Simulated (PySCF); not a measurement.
Gas-phase reaction: 2 Si₃O₃ + 3 SiH₄ → 3 SiO₂ + 6 SiH₂

Energies from PySCF (xtb for GFN2), thermal terms from the rigid-rotor harmonic-oscillator model, ideal gas at 1 bar. † marks an energy on the PBE0/def2-TZVP geometry and frequencies; other levels use their own. CCSD(T) freezes the core. 6-31G* has spherical d functions here. All species are closed-shell singlets. B3LYP is the form with VWN-RPA correlation. Si₃O₃: computed as isolated molecules; such fragments, hydroxides, amides, oligomers or adducts are transient or little studied in the gas. CCSD(T) isn't extrapolated to the basis-set limit; its ΔH°(298 K) is 2126.8 kJ in def2-SVP and 2177.9 kJ in def2-TZVPP. The harmonic model lacks anharmonicity and excited electronic states, which grow with temperature; levels with a mode under 35 cm⁻¹ are left out. Soft modes under 120 cm⁻¹ make the harmonic entropy rough for Si₃O₃. Warning, large T1 diagnostic: SiO₂ (CCSD(T)/def2-SVP†).

```json
[
 {"level": "B3LYP/def2-TZVP†", "ΔE electronic, kJ": "2197", "ΔH°(298 K), kJ": "2140", "ΔS°(298 K), J/K": "664", "ΔG°(1000 K), kJ": "1479"},
 {"level": "CCSD(T)/def2-SVP†", "ΔE electronic, kJ": "2184", "ΔH°(298 K), kJ": "2127", "ΔS°(298 K), J/K": "664", "ΔG°(1000 K), kJ": "1467"},
 {"level": "GFN2-xTB", "ΔE electronic, kJ": "1370", "ΔH°(298 K), kJ": "1328", "ΔS°(298 K), J/K": "648", "ΔG°(1000 K), kJ": "691"},
 {"level": "HF/6-31G*", "ΔE electronic, kJ": "2338", "ΔH°(298 K), kJ": "2279", "ΔS°(298 K), J/K": "676", "ΔG°(1000 K), kJ": "1604"},
 {"level": "PBE/def2-SVP", "ΔE electronic, kJ": "2188", "ΔH°(298 K), kJ": "2133", "ΔS°(298 K), J/K": "660", "ΔG°(1000 K), kJ": "1479"},
 {"level": "PBE/def2-TZVP†", "ΔE electronic, kJ": "2150", "ΔH°(298 K), kJ": "2093", "ΔS°(298 K), J/K": "664", "ΔG°(1000 K), kJ": "1432"},
 {"level": "PBE0/def2-QZVP†", "ΔE electronic, kJ": "2289", "ΔH°(298 K), kJ": "2232", "ΔS°(298 K), J/K": "664", "ΔG°(1000 K), kJ": "1572"},
 {"level": "LDA/def2-TZVP†", "ΔE electronic, kJ": "2409", "ΔH°(298 K), kJ": "2352", "ΔS°(298 K), J/K": "664", "ΔG°(1000 K), kJ": "1692"},
 {"level": "ωB97X-V/def2-TZVP†", "ΔE electronic, kJ": "2329", "ΔH°(298 K), kJ": "2271", "ΔS°(298 K), J/K": "664", "ΔG°(1000 K), kJ": "1611"}
]
```
ΔH° is lowest at GFN2-xTB and highest at LDA/def2-TZVP†. No reference value is set beside these.
